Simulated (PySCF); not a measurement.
Gas-phase reaction: C3H8O (1-propanol) + 2 CH → C3H4 (cyclic) + CH3OCH3

Method: PySCF energies (xtb for GFN2) plus ideal-gas RRHO corrections (1 bar). Table values come from the NASA 1993 polynomials. † marks an energy on the PBE0/def2-TZVP geometry and frequencies; other levels use their own. 6-31G* has spherical d functions here. Open shells (unrestricted): CH (multiplicity 2); the rest are closed-shell singlets. GFN2 has no spin-polarisation term. Spin-orbit splitting is ignored; it lowers the true energy and changes the entropy of CH. B3LYP is the form with VWN-RPA correlation. The table's entry may be an old estimate for C3H8O (1-propanol), CH, C3H4 (cyclic) (not checked at source). Warning, spin contamination: CH (B3LYP/def2-TZVP†, BLYP/def2-TZVP†, M06-2X/def2-TZVP†, PBE/def2-SVP, PBE/def2-TZVP†, PBE0/def2-SVP†, PBE0/def2-TZVP, LDA/def2-TZVP†, ωB97X-V/def2-TZVP†).

| level | ΔH°(298 K), kJ |
|---|---|
| table | -846.5 |
| B3LYP/6-31G* | -860.7 |
| B3LYP/def2-TZVP† | -835.9 |
| BLYP/def2-TZVP† | ? |
| GFN2-xTB | -1066.0 |
| M06-2X/def2-TZVP† | -870.0 |
| PBE/def2-SVP | -934.4 |
| PBE/def2-TZVP† | ? |
| PBE0/def2-SVP† | -897.5 |
| PBE0/def2-TZVP | -874.8 |
| LDA/def2-TZVP† | ? |
| ωB97X-V/def2-TZVP† | ? |

Q: What belongs in the gaps?

A: 
- BLYP/def2-TZVP†, ΔH°(298 K), kJ: -842.2
- PBE/def2-TZVP†, ΔH°(298 K), kJ: -906.6
- LDA/def2-TZVP†, ΔH°(298 K), kJ: -1038.7
- ωB97X-V/def2-TZVP†, ΔH°(298 K), kJ: -846.2
